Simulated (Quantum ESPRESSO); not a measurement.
Field gradients of Cs$_{2}$AlInF$_{6}$ from the PAW reconstruction of the field gradient on a scalar-relativistic PBE ground state (a modified build of Quantum ESPRESSO, JTH datasets). The input of pw.x:

```
&CONTROL
  calculation = 'scf'
  prefix = 'x'
  pseudo_dir = './pseudo'
  outdir = './out'
  tprnfor = .true.
/
&SYSTEM
  ibrav = 0
  nat = 10
  ntyp = 4
  ecutwfc = 45
  ecutrho = 180
  occupations = 'fixed'
  nbnd = 42
/
&ELECTRONS
  conv_thr = 1e-11
/
ATOMIC_SPECIES
Cs 132.905 Cs.GGA_PBE-JTH.UPF
Al 26.982 Al.GGA_PBE-JTH.UPF
In 114.818 In.GGA_PBE-JTH.UPF
F 18.998 F.GGA_PBE-JTH.UPF
CELL_PARAMETERS angstrom
    0.000000000000     4.582760000000     4.582760000000
    4.582760000000     0.000000000000     4.582760000000
    4.582760000000     4.582760000000     0.000000000000
ATOMIC_POSITIONS crystal
Cs     0.750000000000     0.750000000000     0.750000000000
Cs     0.250000000000     0.250000000000     0.250000000000
Al     0.000000000000     0.000000000000     0.000000000000
In     0.500000000000     0.500000000000     0.500000000000
F      0.797850000000     0.202150000000     0.202150000000
F      0.202150000000     0.797850000000     0.797850000000
F      0.202150000000     0.797850000000     0.202150000000
F      0.797850000000     0.202150000000     0.797850000000
F      0.202150000000     0.202150000000     0.797850000000
F      0.797850000000     0.797850000000     0.202150000000
K_POINTS automatic
4 4 4 0 0 0
```
The cell comes from the Materials Project (a computed structure). It is Cs2AlInF6 in Fm-3m; whether this form has been observed was not checked. Stability against distortions was not tested.

Vzz is the sum of three terms, each taken along its main axis: the smooth valence density, the ions (nucleus and frozen core) with the augmentation charges of all other spheres, and the all-electron minus smooth density in the atom's own sphere. The split hangs on the datasets.  Cores are frozen. Against all-electron runs on small test molecules, this scheme's |Vzz| missed by −6 to +4 % (−29 % in KF) on F.

| site | smooth valence density | ions and other spheres | own sphere | Vzz (a.u.) |
|---|---|---|---|---|
| F (atoms 5, 6, 7, 8, 9, 10) | -0.109 | 0.243 | (withheld) | (withheld) |

Question: Some entries are withheld; supply them.

Answer: 
- F (atoms 5, 6, 7, 8, 9, 10), own sphere: 0.624
- F (atoms 5, 6, 7, 8, 9, 10), Vzz (a.u.): 0.759
